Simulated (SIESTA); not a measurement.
SIESTA 5.4.2, DFT, PBE, numerical atomic orbitals DZP, PseudoDojo PBE standard norm-conserving (rewritten from UPF to PSML): K3Na(SeO4)2, atoms displaced (from the phase in space group 164, mp-8696) (O8NaK3Se2), 14 atoms. Basis and mesh were picked for this test and aren't claimed converged.

| Quantity | Value |
|---|---|
| cell | 5.81, 5.81, 7.46 Å; 90, 90, 120° |
| distance to the nearest atom | 1.56 to 2.84 Å |
| task | scf |
| k mesh | 4×4×2 |
| PAO.BasisSize | DZP |
| PAO.EnergyShift | 0.01 Ry |
| MeshCutoff | 300 Ry |
| ElectronicTemperature | 300 K |
| MaxSCFIterations | 200 |
| SCF.DM.Tolerance | 0.0001 |
| Diag.ParallelOverK | true |
| SolutionMethod | diagon (default) |
| Diag.Algorithm | Divide-and-Conquer (default) |
| SCF.H.Tolerance | 0.001 eV (default) |
| k-points | 23 |
| basis orbitals | 176 |
| electrons | 116 |
| real-space mesh | 54×54×80 |

Settings of this run: SCF.Mixer.Method = linear, SCF.Mixer.Weight = 0.25, SCF.Mixer.History = 6, SCF.Mix = Hamiltonian, SCF.Mix.First = true; 2 ranks.

```tsv
iteration	FreeEng (eV)	dDmax	dHmax (eV)
1	-13860.918124	1.615660	16.482689
2	-13878.605219	0.159845	6.933433
3	-13880.623518	0.057790	3.201346
4	-13880.904241	0.021628	1.641411
5	-13880.968454	0.013572	1.018489
6	-13880.990718	0.008532	0.729226
7	-13880.999982	0.005870	0.513879
8	-13881.004110	0.004066	0.359252
9	-13881.006006	0.002816	0.250109
10	-13881.006893	0.001951	0.173740
11	-13881.007313	0.001353	0.120549
12	-13881.007515	0.000938	0.083596
13	-13881.007612	0.000651	0.057958
14	-13881.007659	0.000452	0.040182
15	-13881.007683	0.000314	0.027861
16	-13881.007694	0.000218	0.019321
17	-13881.007700	0.000152	0.013401
18	-13881.007703	0.000106	0.009297
19	-13881.007704	0.000078	0.006452
20	-13881.007705	0.000059	0.004478
21	-13881.007705	0.000045	0.003115
22	-13881.007706	0.000034	0.002172
23	-13881.007706	0.000025	0.001516
24	-13881.007706	0.000019	0.001058
25	-13881.007706	0.000014	0.000739
```

It converged after 25 SCF iterations.

Which change of one setting makes this cycle converge in far fewer steps?

One answer among several that fit: SCF.Mixer.Method = Broyden (11 SCF iterations), all else kept. The first change moves the result by: energy equal as printed, forces (largest component) 0.27 meV/Å, pressure under 0.001 GPa. Counts are of single runs.
